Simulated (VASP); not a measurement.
# MnSi: the relaxed cell at several levels, part 3 of 4

Aim: relax MnSi at several levels and hold each cell against experiment. The start is a cell from a database of measured crystal structures.

VASP 6.6.1, plane waves and PAW; the level of theory is named at each step.

Still holding for the runs below: The magnetic state follows from one typed start and may not be the lowest. The k-mesh is coarse for a metal.

So far. Step 3 (Relaxation with PBEsol): It ends at 11.19 Å³/atom, -4.8 % from the start, with -0.01 GPa left. The conventional cell has a = 4.474 Å. The largest moment is 1.00 μB. Step 4 (Relaxation with PBE): It ends at 11.52 Å³/atom, -2.0 % from the start, with 0.05 GPa left. The conventional cell has a = 4.517 Å. Against its usual tendency, PBE gives a cell smaller than the listed one. The largest moment is 1.05 μB.

The database entry behind the starting cell differs from later determinations by our own check (0.1 to 0.3 % short, probably kX units), so it need not match the best structure at ambient conditions.

## Step 5: Relaxation with r2SCAN

This step: r2SCAN, spin-polarised from a ferromagnetic start; plane waves and PAW (Mn_pv, Si) (VASP 6.6.1).

r2SCAN adds the kinetic-energy density, costs more than a GGA and is run with LASPH.

INCAR

```
SYSTEM = MnSi
PREC = Accurate
ENCUT = 520
EDIFF = 1E-06
NELM = 100
ISMEAR = -1
SIGMA = 0.05
LREAL = .FALSE.
ALGO = Normal
METAGGA = R2SCAN
LASPH = .TRUE.
NBANDS = 56
ISPIN = 2
MAGMOM = 4 4 4 4 0 0 0 0
LMAXMIX = 4
LORBIT = 11
LWAVE = .FALSE.
LCHARG = .FALSE.
KPAR = 8
IBRION = 2
NSW = 60
ISIF = 3
EDIFFG = -0.01
```

POSCAR

```
MnSi
1.0
    4.5480000000      0.0000000000      0.0000000000
    0.0000000000      4.5480000000      0.0000000000
    0.0000000000      0.0000000000      4.5480000000
Mn Si
4 4
Direct
    0.1380000000      0.1380000000      0.1380000000
    0.3620000000      0.8620000000      0.6380000000
    0.6380000000      0.3620000000      0.8620000000
    0.8620000000      0.6380000000      0.3620000000
    0.8460000000      0.8460000000      0.8460000000
    0.6540000000      0.1540000000      0.3460000000
    0.3460000000      0.6540000000      0.1540000000
    0.1540000000      0.3460000000      0.6540000000
```

KPOINTS

```
Automatic mesh
0
Gamma
4 4 4
0 0 0
```

PAW data sets: Mn_pv and Si (PBE family, release 64).

On the command line:

```console
mpirun -np 8 vasp_std
```

Numbers of over 12 decimals in the logs are rounded to 6 here.

Log:

```text
[banner, memory and clock lines left out]
running    8 mpi-ranks, on    1 nodes
[...]
[... a notice as in an earlier step ...]

 [... a notice as in an earlier step ...]

 LDA part: xc-table for (None), standard interpolation
 POSCAR, INCAR and KPOINTS ok, starting setup
[...]
entering main loop
       N       E                     dE             d eps       ncg     rms          rms(c)
DAV:   1     0.784880734969E+03    0.78488E+03   -0.35592E+04  2464   0.148E+03
DAV:   2    -0.499332032771E+02   -0.83481E+03   -0.78481E+03  2464   0.459E+02
DAV:   3    -0.109774971669E+03   -0.59842E+02   -0.57326E+02  2656   0.135E+02
DAV:   4    -0.111098867935E+03   -0.13239E+01   -0.13169E+01  2840   0.197E+01
[...]
DAV:  16    -0.969984289315E+02   -0.13645E-04   -0.63562E-07  1576   0.411E-03    0.227E-03
DAV:  17    -0.969984234712E+02    0.54603E-05   -0.25468E-07  1496   0.285E-03    0.971E-04
DAV:  18    -0.969984228879E+02    0.58333E-06   -0.46009E-08  1488   0.128E-03
   1 F= -.96998423E+02 E0= -.96991368E+02  d E =-.969984E+02  mag=     8.0368
[... from here on, the cycles between the ionic steps are left out ...]
   2 F= -.97002816E+02 E0= -.96995649E+02  d E =-.439281E-02  mag=     8.0808
   3 F= -.97004695E+02 E0= -.96997636E+02  d E =-.627205E-02  mag=     8.0671
   4 F= -.97004688E+02 E0= -.96997633E+02  d E =-.626560E-02  mag=     8.0661
   5 F= -.97006045E+02 E0= -.96999013E+02  d E =-.135607E-02  mag=     8.0627
   6 F= -.97006032E+02 E0= -.96999002E+02  d E =-.134356E-02  mag=     8.0624
   7 F= -.97006042E+02 E0= -.96999012E+02  d E =-.135396E-02  mag=     8.0625
   8 F= -.97006077E+02 E0= -.96999063E+02  d E =-.346792E-04  mag=     8.0634
 trial-energy change:   -0.000035  1 .order   -0.000046   -0.000054   -0.000038
 step:   3.0753(harm=  3.0753)  dis= 0.00116  next Energy=   -97.006131 (dE=-0.890E-04)
 reached required accuracy - stopping structural energy minimisation
```

It took 2.8 min on 8 MPI ranks of Intel Xeon 6975P-C (Granite Rapids), shared host; peak memory 2.9 GiB; 22 min of CPU time.

From OUTCAR (step 5):

```text
  Total        0.0286056      0.0286056      0.0286056     -0.0000000      0.0000000     -0.0000000
  in kB        0.4844912      0.4844912      0.4844912     -0.0000000      0.0000000     -0.0000000
  external PRESSURE =       0.4844912 kB  Pullay stress =       0.0000000 kB

 POSITION                                       TOTAL-FORCE (eV/Angst)
 -----------------------------------------------------------------------------------
      0.63535      0.63535      0.63535         0.005604      0.005604      0.005604
      1.64287      3.92108      2.91357        -0.005604     -0.005604      0.005604
      2.91357      1.64287      3.92108         0.005604     -0.005604     -0.005604
      3.92108      2.91357      1.64287        -0.005604      0.005604     -0.005604
      3.85133      3.85133      3.85133         0.003036      0.003036      0.003036
      2.98333      0.70511      1.57311        -0.003036     -0.003036      0.003036
      1.57311      2.98333      0.70511         0.003036     -0.003036     -0.003036
      0.70511      1.57311      2.98333        -0.003036      0.003036     -0.003036
 -----------------------------------------------------------------------------------
    total drift:                                0.000000      0.000001      0.000000

  FREE ENERGIE OF THE ION-ELECTRON SYSTEM (eV)
  ---------------------------------------------------
  free  energy   TOTEN  =       -97.0060771307 eV

  energy  without entropy=      -96.9920488513  energy(sigma->0) =      -96.99906299

 magnetization (x)
# of ion       s       p       d       tot
------------------------------------------
    1       -0.001   0.003   2.261   2.263
    2       -0.001   0.003   2.261   2.263
    3       -0.001   0.003   2.261   2.263
    4       -0.001   0.003   2.261   2.263
    5       -0.037  -0.100   0.000  -0.137
    6       -0.037  -0.100   0.000  -0.137
    7       -0.037  -0.100   0.000  -0.137
    8       -0.037  -0.100   0.000  -0.137
--------------------------------------------------
tot         -0.150  -0.390   9.043   8.502

[... 2 parts as in an earlier step ...]

[... 2 further parts left out ...]
[key lines of the parts left out:]
E-fermi :  10.9379
```

SCAN-type functionals tend to overstate the moments of itinerant magnets.

Step by step:

```csv
step,energy less that of the first step (eV),largest force (eV/Å),pressure (GPa),volume (Å³)
1,0.0000,0.1888,1.27,94.07
2,-0.0044,0.0170,-1.48,95.34
3,-0.0063,0.0714,-0.54,94.90
4,-0.0063,0.0758,-0.47,94.87
5,-0.0076,0.0142,-0.02,94.60
6,-0.0076,0.0157,0.03,94.58
7,-0.0076,0.0134,0.02,94.59
8,-0.0077,0.0097,0.05,94.60
```

```csv
"conventional cell, symmetrised",before,after,change
a (Å),4.548,4.556,+0.2 %
b (Å),4.548,4.556,+0.2 %
c (Å),4.548,4.556,+0.2 %
volume (Å³/atom),11.76,11.82,+0.6 %
```

The atoms that moved most (Å, as changes of fractional coordinates times the final cell):

```csv
atom,dx,dy,dz,length
Mn1,0.007,0.007,0.007,0.011
Mn3,0.007,-0.007,-0.007,0.011
Mn4,-0.007,0.007,-0.007,0.011
Mn2,-0.007,-0.007,0.007,0.011
Si6,0.003,0.003,-0.003,0.006
Si7,-0.003,0.003,0.003,0.006
Si8,0.003,-0.003,0.003,0.006
Si5,-0.003,-0.003,-0.003,0.006
```

The relaxed structure:

```xyz
8
Lattice="4.5564 0.0000 0.0000 0.0000 4.5564 0.0000 0.0000 0.0000 4.5564" Properties=species:S:1:pos:R:3 pbc="T T T"
Mn    0.6354    0.6354    0.6354
Mn    1.6429    3.9211    2.9136
Mn    2.9136    1.6429    3.9211
Mn    3.9211    2.9136    1.6429
Si    3.8513    3.8513    3.8513
Si    2.9833    0.7051    1.5731
Si    1.5731    2.9833    0.7051
Si    0.7051    1.5731    2.9833
```

It ends at 11.82 Å³/atom, +0.6 % from the start, with 0.05 GPa left. The conventional cell has a = 4.556 Å. The largest moment is 2.26 μB.

## Step 6: Relaxation with PBE + D3(BJ)

This step: PBE with D3(BJ), spin-polarised from a ferromagnetic start; plane waves and PAW (Mn_pv, Si) (VASP 6.6.1).

A dispersion term adds the long-range attraction that semilocal functionals lack. D3 with Becke-Johnson damping keeps a finite attraction at short range.

INCAR: that of step 5 with these lines changed.

```diff
@@ -9,4 +9,4 @@
 ALGO = Normal
-METAGGA = R2SCAN
-LASPH = .TRUE.
+GGA = PE
+IVDW = 12
 NBANDS = 56
@@ -14,2 +14,3 @@
 MAGMOM = 4 4 4 4 0 0 0 0
+LASPH = .TRUE.
 LMAXMIX = 4
```

POSCAR is that of step 5.

KPOINTS is that of step 5.

On the command line:

```console
mpirun -np 8 vasp_std
```

Log:

```text
[... set-up lines as in an earlier step ...]
 entering main loop
       N       E                     dE             d eps       ncg     rms          rms(c)
[... 15 cycles as in an earlier step ...]
   1 F= -.64877526E+02 E0= -.64859846E+02  d E =-.648775E+02  mag=     4.0165
[...]
2 F= -.64760602E+02 E0= -.64735666E+02  d E =0.116924E+00  mag=     3.5422
[...]
3 F= -.65037776E+02 E0= -.65019021E+02  d E =-.160249E+00  mag=     3.9044
[...]
4 F= -.65037828E+02 E0= -.65019007E+02  d E =-.160301E+00  mag=     3.9014
[...]
5 F= -.65037889E+02 E0= -.65019049E+02  d E =-.609424E-04  mag=     3.9020
 trial-energy change:   -0.000061  1 .order   -0.000062   -0.000107   -0.000017
 step:   1.0532(harm=  1.0532)  dis= 0.00069  next Energy=   -65.037891 (dE=-0.631E-04)
 reached required accuracy - stopping structural energy minimisation
```

The job ended after 46 s (8 MPI ranks; peak memory 2.8 GiB; 6 min of CPU time).

Parts of OUTCAR (step 6):

```text
 Edisp (eV)   -3.64375

 Edisp (eV)   -3.64383

  Total      -0.00538    -0.00538    -0.00538    -0.00000    -0.00000    -0.00000
  in kB      -0.09645    -0.09645    -0.09645    -0.00000    -0.00000    -0.00000
  external pressure =       -0.10 kB  Pullay stress =        0.00 kB

 POSITION                                       TOTAL-FORCE (eV/Angst)
 -----------------------------------------------------------------------------------
      0.61462      0.61462      0.61462        -0.000246     -0.000246     -0.000246
      1.62152      3.85766      2.85076         0.000246      0.000246     -0.000246
      2.85076      1.62152      3.85766        -0.000246      0.000246      0.000246
      3.85766      2.85076      1.62152         0.000246     -0.000246      0.000246
      3.78207      3.78207      3.78207        -0.002421     -0.002421     -0.002421
      2.92635      0.69021      1.54593         0.002421      0.002421     -0.002421
      1.54593      2.92635      0.69021        -0.002421      0.002421      0.002421
      0.69021      1.54593      2.92635         0.002421     -0.002421      0.002421
 -----------------------------------------------------------------------------------
    total drift:                               -0.000001     -0.000001     -0.000000

  FREE ENERGIE OF THE ION-ELECTRON SYSTEM (eV)
  ---------------------------------------------------
  free  energy   TOTEN  =       -65.0378888164 eV

  energy  without entropy=      -65.0002087306  energy(sigma->0) =      -65.01904877

 magnetization (x)
# of ion       s       p       d       tot
------------------------------------------
    1        0.001   0.008   1.018   1.026
    2        0.001   0.008   1.018   1.026
    3        0.001   0.008   1.018   1.026
    4        0.001   0.008   1.018   1.026
    5       -0.012  -0.033   0.000  -0.045
    6       -0.012  -0.033   0.000  -0.045
    7       -0.012  -0.033   0.000  -0.045
    8       -0.012  -0.033   0.000  -0.045
--------------------------------------------------
tot         -0.045  -0.102   4.072   3.925

[... 2 parts as in an earlier step ...]

[... 2 further parts left out ...]
[key lines of the parts left out:]
E-fermi :  11.6106
```

Dispersion corrections of this kind ignore metallic screening and tend to overbind metals.

Spin moment in the PAW sphere by atom:

```csv
atom,spin moment in the PAW sphere (μB)
Mn1,1.03
Mn2,1.03
Mn3,1.03
Mn4,1.03
Si5,-0.04
Si6,-0.04
Si7,-0.04
Si8,-0.04
```

It ends at 11.18 Å³/atom, -4.9 % from the start, with -0.01 GPa left. The conventional cell has a = 4.472 Å. The largest moment is 1.03 μB. Against plain PBE, the dispersion term moves a by -1.0 %.

## Step 7: Relaxation with r2SCAN + rVV10

This step: r2SCAN with rVV10, spin-polarised from a ferromagnetic start; plane waves and PAW (Mn_pv, Si) (VASP 6.6.1).

LUSE_VDW switches on a nonlocal correlation term for dispersion.

INCAR: that of step 6 with these lines changed.

```diff
@@ -9,4 +9,8 @@
 ALGO = Normal
-GGA = PE
-IVDW = 12
+METAGGA = R2SCAN
+LUSE_VDW = .TRUE.
+IVDW_NL = 2
+BPARAM = 11.95
+CPARAM = 0.0093
+LASPH = .TRUE.
 NBANDS = 56
@@ -14,3 +18,2 @@
 MAGMOM = 4 4 4 4 0 0 0 0
-LASPH = .TRUE.
 LMAXMIX = 4
```

POSCAR is that of step 6.

KPOINTS is that of step 6.

On the command line:

```console
mpirun -np 8 vasp_std
```

Log:

```text
[banner, memory and clock lines left out]
running    8 mpi-ranks, on    1 nodes
[...]
[... a notice as in an earlier step ...]

|                                                                             |
|               ----> ADVICE to this user running VASP <----                  |
|                                                                             |
|     You have switched on vdW-DFT.                                           |
|     This routine was written and supplied by Jiri Klimes. We recommend      |
|     that you carefully read and cite the following publications:            |
|       J. Klimes, D.R. Bowler, A. Michelides                                 |
|          J. Phys.: Cond Matt. 22 022201 (2010)                              |
|       J. Klimes, D.R. Bowler, A. Michelides                                 |
|          Phys. Rev. B. 83, 195131 (2011)                                    |
|     and references therein.                                                 |
[...]
Total rVV10 correction in eV:      1.3594592    74.9107615
Total rVV10 correction in eV:      1.3594592    74.9107615
Total rVV10 correction in eV:      1.3594592    74.9107615
Total rVV10 correction in eV:      1.3594592    74.9107615
Total rVV10 correction in eV:      1.3594592    74.9107615
Total rVV10 correction in eV:      1.3594592    74.9107615
Total rVV10 correction in eV:      1.3594592    74.9107615
Total rVV10 correction in eV:      1.3594592    74.9107615
   1 F= -.95638419E+02 E0= -.95631361E+02  d E =-.956384E+02  mag=     8.0350
[... from here on, the cycles between the ionic steps are left out ...]
   2 F= -.95644057E+02 E0= -.95637049E+02  d E =-.563795E-02  mag=     8.0518
   3 F= -.95644144E+02 E0= -.95637140E+02  d E =-.572564E-02  mag=     8.0536
   4 F= -.95644099E+02 E0= -.95637107E+02  d E =0.454009E-04  mag=     8.0415
   5 F= -.95644528E+02 E0= -.95637533E+02  d E =-.383678E-03  mag=     8.0483
   6 F= -.95644503E+02 E0= -.95637509E+02  d E =-.358713E-03  mag=     8.0470
   7 F= -.95644556E+02 E0= -.95637587E+02  d E =-.524105E-04  mag=     8.0478
 trial-energy change:   -0.000052  1 .order   -0.000051   -0.000079   -0.000023
 step:   1.3217(harm=  1.3217)  dis= 0.00061  next Energy=   -95.644559 (dE=-0.562E-04)
 reached required accuracy - stopping structural energy minimisation
```

It took 5.5 min on 8 MPI ranks; peak memory 4.3 GiB; 44 min of CPU time.

Parts of OUTCAR (step 7):

```text
  Total       -0.0005190     -0.0005190     -0.0005190      0.0000000      0.0000000     -0.0000000
  in kB       -0.0088401     -0.0088401     -0.0088401      0.0000000      0.0000000     -0.0000000
  external PRESSURE =      -0.0088401 kB  Pullay stress =       0.0000000 kB

 POSITION                                       TOTAL-FORCE (eV/Angst)
 -----------------------------------------------------------------------------------
      0.63503      0.63503      0.63503         0.001399      0.001399      0.001399
      1.63893      3.91290      2.90900        -0.001399     -0.001399      0.001399
      2.90900      1.63893      3.91290         0.001399     -0.001399     -0.001399
      3.91290      2.90900      1.63893        -0.001399      0.001399     -0.001399
      3.84440      3.84440      3.84440         0.003297      0.003297      0.003297
      2.97750      0.70353      1.57043        -0.003297     -0.003297      0.003297
      1.57043      2.97750      0.70353         0.003297     -0.003297     -0.003297
      0.70353      1.57043      2.97750        -0.003297      0.003297     -0.003297
 -----------------------------------------------------------------------------------
    total drift:                                0.000000      0.000001      0.000000

  FREE ENERGIE OF THE ION-ELECTRON SYSTEM (eV)
  ---------------------------------------------------
  free  energy   TOTEN  =       -95.6445555580 eV

  energy  without entropy=      -95.6306178233  energy(sigma->0) =      -95.63758669

 magnetization (x)
# of ion       s       p       d       tot
------------------------------------------
    1       -0.001   0.003   2.251   2.254
    2       -0.001   0.003   2.251   2.254
    3       -0.001   0.003   2.251   2.254
    4       -0.001   0.003   2.251   2.254
    5       -0.037  -0.099   0.000  -0.135
    6       -0.037  -0.099   0.000  -0.135
    7       -0.037  -0.099   0.000  -0.135
    8       -0.037  -0.099   0.000  -0.135
--------------------------------------------------
tot         -0.149  -0.383   9.005   8.474

[... 2 parts as in an earlier step ...]

[... 2 further parts left out ...]
[key lines of the parts left out:]
E-fermi :  11.0015
```

It ends at 11.76 Å³/atom, under 0.05 % from the start, with 0.00 GPa left. The conventional cell has a = 4.548 Å. The largest moment is 2.25 μB. Against plain r2SCAN, the dispersion term moves a by -0.2 %.

## Step 8: Relaxation with vdW-DF-cx

This step: vdW-DF-cx, spin-polarised from a ferromagnetic start; plane waves and PAW (Mn_pv, Si) (VASP 6.6.1).

vdW-DF-cx takes its exchange from the same plasmon model as its correlation.

INCAR: that of step 7 with these lines changed.

```diff
@@ -9,7 +9,5 @@
 ALGO = Normal
-METAGGA = R2SCAN
+GGA = CX
+AGGAC = 0
 LUSE_VDW = .TRUE.
-IVDW_NL = 2
-BPARAM = 11.95
-CPARAM = 0.0093
 LASPH = .TRUE.
```

POSCAR is that of step 7.

KPOINTS is that of step 7.

On the command line:

```console
mpirun -np 8 vasp_std
```

Log:

```text
[banner, memory and clock lines left out]
running    8 mpi-ranks, on    1 nodes
[...]
[... a notice as in an earlier step ...]

 [... a notice as in an earlier step ...]

 [... a notice as in an earlier step ...]

 LDA part: xc-table for (Slater+PW92), standard interpolation
 POSCAR, INCAR and KPOINTS ok, starting setup
[...]
entering main loop
       N       E                     dE             d eps       ncg     rms          rms(c)
DAV:   1     0.811630339506E+03    0.81163E+03   -0.34459E+04  2464   0.144E+03
DAV:   2     0.864006012197E+01   -0.80299E+03   -0.75332E+03  2464   0.442E+02
DAV:   3    -0.489806568234E+02   -0.57621E+02   -0.55087E+02  2672   0.130E+02
DAV:   4    -0.502795381365E+02   -0.12989E+01   -0.12920E+01  2840   0.190E+01
[...]
DAV:  13    -0.459444980621E+02   -0.17580E-04   -0.48611E-05  2720   0.441E-02    0.396E-02
DAV:  14    -0.459445044965E+02   -0.64344E-05   -0.73128E-06  2632   0.199E-02    0.150E-02
DAV:  15    -0.459445046770E+02   -0.18053E-06   -0.11341E-06  1656   0.806E-03
   1 F= -.45944505E+02 E0= -.45924600E+02  d E =-.459445E+02  mag=     3.9483
[... from here on, the cycles between the ionic steps are left out ...]
   2 F= -.45875683E+02 E0= -.45848095E+02  d E =0.688212E-01  mag=     3.3875
   3 F= -.46053650E+02 E0= -.46031086E+02  d E =-.109145E+00  mag=     3.7886
   4 F= -.46053664E+02 E0= -.46031030E+02  d E =-.109159E+00  mag=     3.7841
   5 F= -.46054095E+02 E0= -.46031482E+02  d E =-.431514E-03  mag=     3.7871
   6 F= -.46054157E+02 E0= -.46031552E+02  d E =-.493116E-03  mag=     3.7887
[...]
reached required accuracy - stopping structural energy minimisation
```

The job ended after 3.5 min (8 MPI ranks; peak memory 4.9 GiB).

OUTCAR, selected parts (step 8):

```text
  Total        0.0424496      0.0424496      0.0424496     -0.0000000     -0.0000000      0.0000000
  in kB        0.7534213      0.7534213      0.7534213     -0.0000000     -0.0000000      0.0000000
  external PRESSURE =       0.7534213 kB  Pullay stress =       0.0000000 kB

 POSITION                                       TOTAL-FORCE (eV/Angst)
 -----------------------------------------------------------------------------------
      0.61475      0.61475      0.61475        -0.001957     -0.001957     -0.001957
      1.62819      3.87114      2.85770         0.001957      0.001957     -0.001957
      2.85770      1.62819      3.87114        -0.001957      0.001957      0.001957
      3.87114      2.85770      1.62819         0.001957     -0.001957      0.001957
      3.79190      3.79190      3.79190         0.001770      0.001770      0.001770
      2.93693      0.69399      1.54896        -0.001770     -0.001770      0.001770
      1.54896      2.93693      0.69399         0.001770     -0.001770     -0.001770
      0.69399      1.54896      2.93693        -0.001770      0.001770     -0.001770
 -----------------------------------------------------------------------------------
    total drift:                               -0.000001     -0.000001     -0.000000

  FREE ENERGIE OF THE ION-ELECTRON SYSTEM (eV)
  ---------------------------------------------------
  free  energy   TOTEN  =       -46.0541566838 eV

  energy  without entropy=      -46.0089480387  energy(sigma->0) =      -46.03155236

 magnetization (x)
# of ion       s       p       d       tot
------------------------------------------
    1       -0.000   0.006   0.983   0.989
    2       -0.000   0.006   0.983   0.989
    3       -0.000   0.006   0.983   0.989
    4       -0.000   0.006   0.983   0.989
    5       -0.011  -0.030   0.000  -0.041
    6       -0.011  -0.030   0.000  -0.041
    7       -0.011  -0.030   0.000  -0.041
    8       -0.011  -0.030   0.000  -0.041
--------------------------------------------------
tot         -0.045  -0.094   3.930   3.791

[... 2 parts as in an earlier step ...]

[... 2 further parts left out ...]
[key lines of the parts left out:]
E-fermi :  11.3636
```

It ends at 11.28 Å³/atom, -4.0 % from the start, with 0.08 GPa left. The conventional cell has a = 4.486 Å. The largest moment is 0.99 μB.

(Part 3 of 4 ends here.)

[Lines on the potential files, build, host, timing and source positions are cut from VASP's logs without a mark.]

[Logs are printed without paths, hosts, clocks, repeated set-up lines and the standing remarks that a program may print on its own settings, such as how far it seeks lower states.]

[Hosts, paths, dates, database ids (printed as entryN), source tags and the programs' standing remarks are cut or masked in the printed files.]

[A measured line is paired with the nearest computed mode of its activity, which favours agreement.]

[In band tables of VASP the shares of atoms and orbitals are scaled to a sum of 1 inside the atoms' spheres.]
